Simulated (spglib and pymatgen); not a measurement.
Space group P4/mmm (No. 123); a = 3.9688 Å, b = 3.9688 Å, c = 7.0052 Å, α = 90.00°, β = 90.00°, γ = 90.00°

```csv
atom,site,symmetry,x,y,z
Ag,1c,4/mmm,0.5000,0.5000,0.0000
P,1b,4/mmm,0.0000,0.0000,0.5000
Pd,1a,4/mmm,0.0000,0.0000,0.0000
Pd,4i,2mm.,0.0000,0.5000,0.3005
```

Question: Expand the sites to the full conventional cell.

Answer: 7 atoms, in fractional coordinates:

```
atom       x       y       z
----  ------  ------  ------
Ag    0.5000  0.5000  0.0000
P     0.0000  0.0000  0.5000
Pd    0.0000  0.0000  0.0000
Pd    0.0000  0.5000  0.3005
Pd    0.0000  0.5000  0.6995
Pd    0.5000  0.0000  0.3005
Pd    0.5000  0.0000  0.6995
```

Structure: Materials Project mp-1078079, relaxed with DFT. Worked out with spglib and pymatgen to 0.01 Å.
